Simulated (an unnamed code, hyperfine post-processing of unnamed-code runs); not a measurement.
# LiMnPCO7: isotropic lines and sites in a paramagnetic 7Li spectrum

Calculated values: DFT, PBEsol+U, plane-wave PAW, default files (PAW set soft_2), collinear spin, scalar-relativistic (unnamed code), contact and point-dipole shifts scaled to 298 K with Θ = 0 K (a pure Curie law); spin-only moments, above the ordering temperature.

```
Mn P O C Li
1.0
     5.15973    0.00000    0.00000
     0.00000    6.21840    0.00000
    -0.53694    0.00000    8.67807
Mn P O C Li
2 2 14 2 2
Direct
  0.78738 0.26044 0.65685
  0.21262 0.76044 0.34315
  0.72671 0.76396 0.56764
  0.27329 0.26396 0.43236
  0.13266 0.27243 0.58402
  0.42969 0.75525 0.52615
  0.68808 0.19747 0.05918
  0.31192 0.69747 0.94082
  0.57031 0.25525 0.47385
  0.18994 0.06773 0.33120
  0.95096 0.25822 0.86505
  0.79570 0.95833 0.67190
  0.86734 0.77243 0.41598
  0.81006 0.56773 0.66880
  0.46287 0.76420 0.18563
  0.53713 0.26420 0.81437
  0.04904 0.75822 0.13495
  0.20430 0.45833 0.32810
  0.72366 0.23959 0.92483
  0.27634 0.73959 0.07517
  0.22659 0.46558 0.80210
  0.77341 0.96558 0.19790
```

7Li MAS at 7.05 T (116.7 MHz), 60 kHz, 298 K; contact and dipolar shift alone, no orbital or quadrupolar part; lines under 1.5 % of the strongest are left out. NMR lines, with heights relative to the strongest:

```csv
position (ppm),intensity
-932.3,1.6
-418.0,14
96.3,100
610.6,12
1124.9,2.7
```

**Question.** Which lines are isotropic ones rather than spinning sidebands, and which Li atoms give them?

Sidebands are spaced by 514 ppm (the spinning rate over the resonance of 116.7 MHz). An isotropic line need not be the tallest: it is the area-weighted centre of its own family of sidebands, and the one that stays put when the rate is changed. Isotropic shifts: 96 ppm for atom 21 and the 1 atom equivalent to it (2 Mn through links of 79 to 84° (2), 91° (1) and 122° (1)), reduced anisotropy 637 ppm.

Measured cost of this study's runs, whether or not they are used above (unnamed code, LiMnPCO7, 22 atoms), all on 8 threads of Arm Neoverse V1, shared host:

| run | level | k-mesh | cutoff | runs | wall time |
| --- | --- | --- | --- | --- | --- |
| relaxation of atoms and fields at the nuclei | PBEsol+U, spin-polarised | 4×4×3 | 420 eV | 1 | 2.1 min |
| SCF and fields at the nuclei | PBEsol+U, spin-polarised | 5×4×3 | 420 eV | 3 | 44 to 54 s each |
| SCF and fields at the nuclei | r2SCAN, spin-polarised | 5×4×3 | 500 eV | 1 | 74 s |
| SCF and fields at the nuclei (altered settings) | PBEsol+U, spin-polarised | 5×4×3 | 420 eV | 1 | 42 s |

[Logs are printed without paths, hosts, clocks, repeated set-up lines and the standing remarks that a program may print on its own settings, such as how far it seeks lower states.]

[Hosts, paths, dates, database ids (printed as entryN), source tags and the programs' standing remarks are cut or masked in the printed files.]
